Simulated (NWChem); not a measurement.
```
               SMILES  formula       geometry optimised at
-  ------------------  -------  --------------------------
A              [InH3]     InH3         PBE-D3(BJ)/def2-SVP
B        [F][InH][Cl]   InHClF         PBE-D3(BJ)/def2-SVP
C  [AlH]([NH2])[CH]=C  C2H6AlN  B3LYP/6-31G* (spherical d)
D         C(C)[SiH2]F  C2H7FSi         PBE-D3(BJ)/def2-SVP
```

### Question
Rank by dipole moment, lowest first, as NWChem gives it at PBE0/def2-SVP; def2 core potentials past Kr. Flexible species stand in one conformer each, which need not be the lowest.

### Answer
A (0.00 D), C (1.21 D), D (1.86 D), B (3.09 D)
